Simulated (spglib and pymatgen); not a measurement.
## Ta2(Co7B2)3: one structure

This cell was written in a non-standard basis with a shifted origin.

```
Ta2(Co7B2)3
1.0
   10.49740     5.24870     5.24870
    5.24870     5.24870    10.49740
   -5.24870    -5.24870     0.00000
B Co Ta
6 21 2
Cartesian
  7.53577   5.19873  11.77829
  5.17049   2.31531   6.52959
 10.41919   5.19873  14.66172
  2.80522  -0.04997   6.52959
  5.17049   2.83346  11.77829
 10.41919   5.19873   8.89487
  6.39470   3.97453  10.55409
  3.39643   1.72409  11.77829
 11.64340   6.42294   7.75380
  5.17049   1.72409  10.00423
 10.41919   5.19873  11.77829
 -0.07821  -1.82403   4.75553
  3.94629   1.17424   7.75380
  1.69585  -0.04997   4.75553
  8.64513   3.42467  11.77829
  3.94629   1.17424   5.30539
  9.19499   3.97453   7.75380
  5.17049   3.42467   8.30365
  1.14600  -1.27417   2.50510
  1.69585  -0.04997   8.30365
  6.39470   1.17424   5.30539
  8.64513   5.19873  13.55235
 12.19325   6.97279  11.77829
  9.19499   3.97453   5.30539
  6.94455   3.42467   6.52959
 10.41919   6.97279  13.55235
  8.64513   5.19873  10.00423
 13.04354   7.82308  14.40264
  7.79484   2.57438   9.15394
```

**Question.** Find the space group, the conventional cell and the occupied Wyckoff positions.

**Answer.** Cubic, point group m-3m, Pearson symbol cF116; the primitive cell holds 29 atoms. Sites, in one of the equivalent choices of origin:

Space group Fm-3m (No. 225); a = b = c = 10.497 Å, α = β = γ = 90.00°

```
atom  site  symmetry       x       y       z
----  ----  --------  ------  ------  ------
Ta      8c      -43m  0.2500  0.2500  0.2500
Co      4a      m-3m  0.0000  0.0000  0.0000
Co     32f       .3m  0.3834  0.3834  0.3834
Co     48h      m.m2  0.0000  0.1690  0.1690
B      24e      4m.m  0.0000  0.0000  0.2747
```

Structure: Materials Project mp-1193985, relaxed with DFT. By spglib and pymatgen, symprec 0.01 Å.
